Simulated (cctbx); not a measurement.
## Accept or mend?

Cell a = 4.2040 Å, b = 4.1960 Å, c = 22.2800 Å, α = 90.00°, β = 90.00°, γ = 90.00°; space group Amm2 (no. 38). The compound is Pr2CuGe6.

Simulated single-crystal data (cctbx): synchrotron X-rays, λ = 0.6889 Å, to d = 0.65 Å, 50 % of the full sphere, strongest reflection 5000 counts, noise from counting, a 4 % proportional error and a noise floor of 4 counts (s.d.); no absorption, and some extinction, which the refinements don't model.

An isotropic refinement with weights 1/σ² prints:

```text
Rint 0.051, 825 unique reflections to 0.65 A
cycle     R1     wR2    GooF  max shift (A)
   1  0.5606  0.8583  10.615   0.23019
  10  0.1077  0.2623   3.244   0.00499
final R1 0.1071 wR2 0.2597 GooF 3.211  parameters 18  data/parameter 45.8
atom        x        y        z      Ueq    occ   su(xyz)  su(Uiso or U11)
Pr1    0.50000  0.00000  0.23464   0.0119  1.000  0.00013  0.0007
Pr2    0.50000  0.50000  0.39950   0.0069  1.000  0.00012  0.0006
Ge1    0.00000  0.00000  0.11385   0.0138  1.000  0.00035  0.0012
Ge2    0.50000  0.50000 -0.00067   0.0143  1.000  0.00035  0.0013
Ge3    0.00000  0.00000 -0.00202   0.0108  1.000  0.00034  0.0012
Ge4    0.00000  0.00000  0.35289   0.0104  1.000  0.00030  0.0012
Ge5    0.50000  0.50000  0.11602   0.0138  1.000  0.00033  0.0013
Ge6    0.00000  0.50000  0.29138   0.0146  1.000  0.00036  0.0015
Cu1    0.00000  0.00000  0.45780   0.0307  1.000  0.00061  0.0023
difference map: max 32.17 min -17.78 rms 1.58
Q1    0.0000  0.0000  0.6807    2   32.17  2.47 A from Ge6
Q2    0.0000  0.0000  0.4197    2   12.37  0.85 A from Cu1
Q3    0.0000  0.0000  0.3036    2   11.17  1.10 A from Ge4
Q4    0.0000  0.0000  0.7924    2   10.42  0.02 A from Ge6
Q5    0.5000  0.0000  0.9057    2   10.25  0.14 A from Pr2
Q6    0.5000  0.0000  0.2419    2   10.06  0.16 A from Pr1
```

Q: Accept it or mend it, and why?

Mend it. The fault: start far from the minimum. Against the right model at the same level, R1 goes from 0.0377 to 0.1071 and GooF from 1.05 to 3.21, U of Ge3 shrinks from 0.0189 to 0.0108 Å², U of Pr2 shrinks from 0.0098 to 0.0069 Å² and the top difference peak, 32.2 e/Å³, lies 2.47 Å from Ge6. Least squares finds the nearest minimum, not the best. The fit had not settled when the cycles ran out.

The compound is Pr2CuGe6. The right model at the same level gives:

```text
Rint 0.051, 825 unique reflections to 0.65 A
cycle     R1     wR2    GooF  max shift (A)
   1  0.1279  0.2676   3.309   0.05908
   2  0.0377  0.0852   1.053   0.00011
final R1 0.0377 wR2 0.0852 GooF 1.053  parameters 18  data/parameter 45.8
atom        x        y        z      Ueq    occ   su(xyz)  su(Uiso or U11)
Pr1    0.50000  0.00000  0.22018   0.0100  1.000  0.00004  0.0002
Pr2    0.50000  0.50000  0.38331   0.0098  1.000  0.00005  0.0002
Ge1    0.00000  0.00000  0.12101   0.0134  1.000  0.00011  0.0004
Ge2    0.50000  0.50000  0.00524   0.0155  1.000  0.00011  0.0004
Ge3    0.00000  0.00000  0.00677   0.0189  1.000  0.00013  0.0004
Ge4    0.00000  0.00000  0.32764   0.0168  1.000  0.00012  0.0005
Ge5    0.50000  0.50000  0.11972   0.0148  1.000  0.00011  0.0004
Ge6    0.00000  0.50000  0.26657   0.0118  1.000  0.00009  0.0005
Cu1    0.00000  0.00000  0.44012   0.0160  1.000  0.00015  0.0005
difference map: max 2.71 min -2.95 rms 0.44
Q1    0.0000  0.0000  0.7837    2    2.73  0.38 A from Ge6
Q2    0.0000  0.0000  0.7519    2    2.71  0.33 A from Ge6
Q3    0.5000  0.0000  0.3207    2    2.44  2.11 A from Ge4
Q4    0.0000  0.0000  0.3450    2    2.37  0.39 A from Ge4
Q5    0.0000  0.0976  0.1290    4    2.27  0.45 A from Ge1
Q6    0.0000  0.0904  0.9800    4    2.14  0.71 A from Ge3
```

Isotropic U is held between 0.0001 and 1 Å² by the program, and listed peak heights are interpolated, so they can pass the grid's maximum.

This is a model crystal, built by substitution and not relaxed, with assumed displacement parameters.

Run times and hardware (cctbx, Pr2CuGe6), all on 1 thread of Arm Neoverse V2, shared host:

| run | wall time |
| --- | --- |
| refinement | 0.42 s |
| refinement (altered settings) | 0.81 s |

[Middle refinement cycles are left out of these outputs.]

[Logs are printed without paths, hosts, clocks, repeated set-up lines and the standing remarks that a program may print on its own settings, such as how far it seeks lower states.]
